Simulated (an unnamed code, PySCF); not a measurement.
H5NbO5, SMILES [OH][Nb]([OH])([OH])([OH])[OH], multiplicity 1.

Coordinates come from a B3LYP-D3(BJ)/def2-SVP optimisation. The spin state was assumed, not searched. The def2 effective core potentials stand for the cores of Nb; spin–orbit coupling is left out. The values are those of a single conformer.

Vertical ionisation energy (IE) and electron affinity (EA) in eV. Rows of orbital energies are one-electron estimates. Where ΔSCF, EOM or ADC give a negative EA the extra electron is unbound and the value depends on the basis.

```csv
level,IE,EA
"−ε(HOMO), −ε(LUMO), CAM-B3LYP/def2-TZVP (PySCF)",10.06,0.55
"−ε(HOMO), −ε(LUMO), PBE/def2-TZVP (PySCF)",6.91,2.41
"ΔSCF, CAM-B3LYP/def2-SVPD (unnamed code), final states of multiplicity 2 and 2",10.99,0.13
"ΔSCF, PBE/def2-SVPD (unnamed code), final states of multiplicity 2 and 2",___,___
```

Task: What belongs in the gaps? (Estimate from the structure and the level; the computed values follow.)

Result: 
- ΔSCF, PBE/def2-SVPD (unnamed code), final states of multiplicity 2 and 2, IE: 10.03
- ΔSCF, PBE/def2-SVPD (unnamed code), final states of multiplicity 2 and 2, EA: -0.19

Task: What vertical singlet–triplet gap does ΔSCF give with CAM-B3LYP/def2-SVPD (unnamed code) and with PBE/def2-SVPD (unnamed code)? (Estimate from the structure and the level; the computed values follow.)

Result: 5.20 and 4.77 eV (triplet above singlet where positive).
